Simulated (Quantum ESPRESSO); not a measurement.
Rb2LiYBr6, space group Fm-3m (No. 225):

```
CELL_PARAMETERS angstrom
      0.00000     5.55035     5.55035
      5.55035     0.00000     5.55035
      5.55035     5.55035     0.00000
ATOMIC_POSITIONS crystal
  Rb 0.75000 0.75000 0.75000
  Rb 0.25000 0.25000 0.25000
  Li 0.50000 0.50000 0.50000
  Y  0.00000 0.00000 0.00000
  Br 0.75177 0.24823 0.24823
  Br 0.24823 0.75177 0.75177
  Br 0.24823 0.75177 0.24823
  Br 0.75177 0.24823 0.75177
  Br 0.24823 0.24823 0.75177
  Br 0.75177 0.75177 0.24823
```
The cell was made here from a computed Materials Project entry: Br5 and its equivalents moved by 0.04 Å along (-1.00, 0.00, 0.00), space group kept. The parent is Rb2LiYBr6 in Fm-3m; whether this form has been observed was not checked. Stability against distortions was not tested. The run has no spin polarisation.

| site | Wyckoff letter | site symmetry |
|---|---|---|
| Rb | c | -43m |
| Li | b | m-3m |
| Y | a | m-3m |
| Br | e | 4mm |

Cores are frozen. Against all-electron runs on small test molecules, this scheme's |Vzz| missed by −5 % on Br.

Where does symmetry force the field gradient to vanish or to be axial, and what does the PAW reconstruction of the field gradient on a scalar-relativistic PBE ground state (a modified build of Quantum ESPRESSO, JTH datasets) give?


| site | by symmetry | Vzz (a.u.) | η_Q |
|---|---|---|---|
| Rb | vanishes (cubic site) | 0 | – |
| Li | vanishes (cubic site) | 0 | – |
| Y | vanishes (cubic site) | 0 | – |
| Br | axial, η = 0 (an axis of order 3 or more) | 1.024 | 0.00 |
